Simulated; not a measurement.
Output of an unnamed-code run (abridged):

```
WARN output.stress: scf.convergence.dr2_threshold = 1e-7 eV (the SCF's general default) is looser than the 1e-9 eV advised for a printed stress (1e-10 eV for …
WARN output.stress: scf.exx.energy_threshold = 1e-6 eV is looser than the 1e-7 eV advised for a stress under a hybrid functional (1e-8 eV for each atom of the …
WARN dft: RAYON_NUM_THREADS=1 ignored (pool sized by the plan → 1); use --threads N
Pseudopotentials: kind: paw
Pseudopotential: Rb, paw, valence charge 9
Pseudopotential: In, paw, valence charge 13
Pseudopotential: Ag, paw, valence charge 19
Pseudopotential: F, paw, valence charge 7
Crystal: 10 atoms, lattice volume = 191.618 Å³
Basis set: ecut = 420 eV, 3719 PW (Γ), exchange–correlation on 90×90×90 points (8 copies of the dense FFT grid, shifted against one another)
Bands: 56, of which v1, the nominal top of the filled ones, is band 46 counted from 1 (45 counted from 0)
Symmetry: 48 space group operations
Space group: Fm-3m (ITA 225), of the structure as read, at distance tolerance 5.8e-5 Å
k-points: 4 of 27
PAW frozen core: Rb, regenerated for the run's functional, and the local potential with it
PAW frozen core: In, regenerated for the run's functional, and the local potential with it
PAW frozen core: Ag, regenerated for the run's functional, and the local potential with it
PAW frozen core: F, regenerated for the run's functional, and the local potential with it
Initial density: superposition of atomic densities (neutral atoms: chi_scale 0, normalization atom), corrected by the library's trained network
Initial wavefunctions: pseudopotential atomic-orbital guess
Eigensolver: davidson
Functional: x = pbe(κ = 0.804, μ = 0.2195149727645171), c = pbe(β = 0.06672455060314922), warm-up for x = pbe(κ = 0.804, μ = 0.2195149727645171) + 0.25 (exact − pbe) at short range (hse, ω = 0.20786987370883472 Å⁻¹), c = pbe(β = [...]
   [... inner SCF lines left out ...]
SCF 1 stopped early in 3 iterations: F = -24580.138622 eV  dr2 = 1.63e-4
Functional: x = pbe(κ = 0.804, μ = 0.2195149727645171) + 0.25 (exact − pbe) at short range (hse, ω = 0.20786987370883472 Å⁻¹), c = pbe(β = 0.06672455060314922); HSE06 as pw.x's `hse` composes it (authors' and Libxc's form: `xc: wpbeh`)
Exchange kernel: α = 0.2500, screened, ω = 0.2079 Å⁻¹, Wigner–Seitz truncation, v(0) = 1043.0073 eV·Å³, q-mesh 3×3×3, nearest image of the exchange supercell L = 19.41 Å, pair-density grid 27×27×27, without the augmentation charges, whose exchange [...]
SCF 2 stopped early in 7 iterations: F = -24591.338473 eV  dr2 = 9.20e-7
hybrid outer 1: dexx = +3.585e-2 eV, tail = 6.32e-5 eV
Exchange kernel: α = 0.2500, screened, ω = 0.2079 Å⁻¹, Wigner–Seitz truncation, v(0) = 1043.0073 eV·Å³, q-mesh 3×3×3, nearest image of the exchange supercell L = 19.41 Å, pair-density grid 27×27×27, without the augmentation charges, whose exchange [...]
SCF 3 converged in 5 iterations: F = -24591.338574 eV  dr2 = 8.47e-10
hybrid outer 2: dexx = +8.581e-7 eV, tail = 3.46e-8 eV, Δε = 4.29e-3 eV (about 1.11e-4 eV left of the loop's levels), ΔF = 1.91e-2 eV/Å (tail 2.40e-3)
Exchange kernel: α = 0.2500, screened, ω = 0.2079 Å⁻¹, Wigner–Seitz truncation, v(0) = 1043.0073 eV·Å³, q-mesh 3×3×3, nearest image of the exchange supercell L = 19.41 Å, pair-density grid 27×27×27, without the augmentation charges, whose exchange [...]
SCF 4 converged in 2 iterations: F = -24591.338574 eV  dr2 = 7.90e-11
hybrid outer 3: dexx = +5.731e-10 eV, tail = 2.52e-10 eV, Δε = 1.24e-4 eV (about 1.42e-5 eV left of the loop's levels), ΔF = 6.40e-5 eV/Å (tail 1.69e-4)
hybrid SCF converged: 3 outer / 14 inner (+3 warm-up), last move |dexx| = 5.73e-10 eV, tail = 2.52e-10 eV
Stability not checked (fock_operator)
Free energy (F): -24591.338574 eV
Frozen-core exchange: fock
Harris-Foulkes:  -24591.338574 eV  (|F-HF|=2.18e-11)
Internal energy: -24591.338574 eV  (E = F + TS)
E sigma→0 (E₀):  -24591.338574 eV
Fermi energy:    4.645708 eV
--- Per-component energies (eV) ---
  E_band       = -1029.174045
  E_kinetic    = 2408.712018
  E_local      = -10023.699206  (includes V_loc(G=0)·N_el)
  E_nonlocal   = 1236.059356
  E_hartree    = 3994.543382
  E_xc         = -908.003208
  E_vxc        = -966.519752  (∫ρ·V_xc dr)
  E_exx        = -312.546927  (= α·E_x^exact, valence–valence)
  E_paw        = -14439.047117  (= ΣΔE_a)
  E_vpaw       = -1047.731665  (= ΣTr[D̂ρ^β])
  E_aug_tail   = 0.012524  (compensation charges beyond the density's cutoff)
  E_ewald      = -6546.382386
  E_core_change = -0.987009  (= ΣΔE_core)
  E_smearing   = -0.000000  (= −TS)
  E_closure    = -0.000001  (closes the sum)
  Σ components = -24591.338574   (vs F -24591.338574, Δ=3.64e-12)
--- Forces (eV/Å), atoms counted from 1 ---
  atom   1  Rb     0.00000000     0.00000000     0.00000000
  atom   2  Rb     0.00000000     0.00000000     0.00000000
  atom   3  In     0.00000000    -0.00000000    -0.00000000
  atom   4  Ag     0.00000000    -0.00000000     0.00000000
  atom   5  F     -0.00000000    -0.00000000    -0.52029993
  atom   6  F     -0.00000000    -0.00000000     0.52029993
  atom   7  F     -0.52029993    -0.00000000     0.00000000
  atom   8  F      0.52029993     0.00000000     0.00000000
  atom   9  F      0.00000000    -0.52029993     0.00000000
  atom  10  F     -0.00000000     0.52029993    -0.00000000
  max |Σ_I F_I| component: 2.22e-16 eV/Å
--- Stress (GPa, compression-positive) ---
       -2.779099       0.000000      -0.000000
        0.000000      -2.779099       0.000000
       -0.000000       0.000000      -2.779099
  P = ⅓ Tr σ = -2.7791 GPa (-27.791 kbar)
  The stress holds the Pulay correction. Without it, at fixed plane waves, as pw.x and ABINIT print it: P = -2.9910 GPa
--- Band table (eV) ---
  k-point 0: bands = ["-89.4885", "-51.7619", "-51.7619", "-51.7619", "-23.6465", "-23.6170", "-20.9109", "-20.6786", "-20.6786", "-20.6398", "-20.6398", "-20.6398", "-11.0550", "-11.0550", "-11.0550", "-11.0432", "-11.0432", "-6.6624", "-6.6624", [...]
  k-point 1: bands = ["-89.4885", "-51.7619", "-51.7619", "-51.7619", "-23.6367", "-23.6220", "-20.8935", "-20.6845", "-20.6845", "-20.6697", "-20.6344", "-20.6344", "-11.0541", "-11.0541", "-11.0528", "-11.0437", "-11.0437", "-6.6176", "-6.6176", [...]
  k-point 2: bands = ["-89.4885", "-51.7619", "-51.7619", "-51.7619", "-23.6358", "-23.6213", "-20.8942", "-20.7084", "-20.6773", "-20.6422", "-20.6422", "-20.6404", "-11.0532", "-11.0532", "-11.0530", "-11.0511", "-11.0433", "-6.6309", "-6.6309", [...]
  k-point 3: bands = ["-89.4885", "-51.7619", "-51.7619", "-51.7619", "-23.6278", "-23.6277", "-20.8863", "-20.7151", "-20.6842", "-20.6493", "-20.6391", "-20.6353", "-11.0532", "-11.0529", "-11.0523", "-11.0506", "-11.0438", "-6.6003", "-6.5996", [...]
```

The structure:

```xyz
10
Lattice="0.0000 4.5758 4.5758 4.5758 0.0000 4.5758 4.5758 4.5758 0.0000" Properties=species:S:1:pos:R:3 pbc="T T T"
Rb     2.2879     2.2879     2.2879
Rb     6.8637     6.8637     6.8637
In     0.0000     0.0000     0.0000
Ag     4.5758     4.5758     4.5758
F      4.5758     4.5758     2.1198
F      4.5758     4.5758     7.0318
F      2.1198     4.5758     4.5758
F      7.0318     4.5758     4.5758
F      4.5758     2.1198     4.5758
F      4.5758     7.0318     4.5758
```

Q: Reconstruct the input of this run.

A: Other spellings and defaults could give the same log, and not every line can be read from it. The input that was run (DFT, HSE06, plane waves, default PAW files made with PBE):

Input for the unnamed code:
```yaml
crystal:
  lattice:
    - [0.00000000, 4.57582200, 4.57582200]
    - [4.57582200, 0.00000000, 4.57582200]
    - [4.57582200, 4.57582200, 0.00000000]
  atoms:
    - { symbol: Rb, position: [0.25000000, 0.25000000, 0.25000000] }
    - { symbol: Rb, position: [0.75000000, 0.75000000, 0.75000000] }
    - { symbol: In, position: [0.00000000, 0.00000000, 0.00000000] }
    - { symbol: Ag, position: [0.50000000, 0.50000000, 0.50000000] }
    - { symbol: F, position: [0.23163000, 0.23163000, 0.76837000] }
    - { symbol: F, position: [0.76837000, 0.76837000, 0.23163000] }
    - { symbol: F, position: [0.76837000, 0.23163000, 0.23163000] }
    - { symbol: F, position: [0.23163000, 0.76837000, 0.76837000] }
    - { symbol: F, position: [0.23163000, 0.76837000, 0.23163000] }
    - { symbol: F, position: [0.76837000, 0.23163000, 0.76837000] }
basis:
  ecutwfc: 420.0
kpoints:
  mp_grid: { grid: [3, 3, 3] }
hamiltonian:
  xc: hse06
  pseudopotentials: { kind: paw }
scf:
  occupations: { method: gaussian, width: 0.05 }
output:
  forces: true
  eigenvalues: true
  stress: true
```

The starting cell comes from a database of computed structures (which also holds hypothetical and non-ambient phases and stackings), without a prior relaxation at this level. Its lattice was rescaled by a random factor within 2.5 % of one. The unnamed code's pressure includes its estimate of the finite-basis (Pulay) stress.

The unnamed code is a quantum-chemistry and plane-wave program.
